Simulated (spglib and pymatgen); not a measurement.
# SmY3 in P6₃/mmc

Space group P6₃/mmc (No. 194); a = b = 7.324 Å, c = 5.876 Å, α = β = 90.00°, γ = 120.00°

```json
[
 {"atom": "Sm", "site": "2d", "symmetry": "-6m2", "x": "0.6667", "y": "0.3333", "z": "0.2500"},
 {"atom": "Y", "site": "6h", "symmetry": "mm2", "x": "0.1660", "y": "0.3321", "z": "0.2500"}
]
```

In the conventional cell, repeated periodically, the Sm atom at (0.6667, 0.3333, 0.2500) of the first cell is removed; no atom relaxes.

Q: What space group results, and how do the sites split?

A: Hexagonal, point group -6m2 (order 12, from 24), Pearson symbol hP7. Sites in one of the equivalent settings:

Space group P-6m2 (No. 187); a = b = 7.3236 Å, c = 5.8763 Å, α = β = 90.00°, γ = 120.00°

```json
[
 {"atom": "Sm", "site": "1d", "symmetry": "-6m2", "x": "0.3333", "y": "0.6667", "z": "0.5000"},
 {"atom": "Y", "site": "3j", "symmetry": "mm2", "x": "0.1660", "y": "0.3321", "z": "0.0000"},
 {"atom": "Y", "site": "3k", "symmetry": "mm2", "x": "0.3321", "y": "0.1660", "z": "0.5000"}
]
```

Coordinates from mp-979292 of the Materials Project (computed, not measured). Worked out with spglib and pymatgen to 0.01 Å.
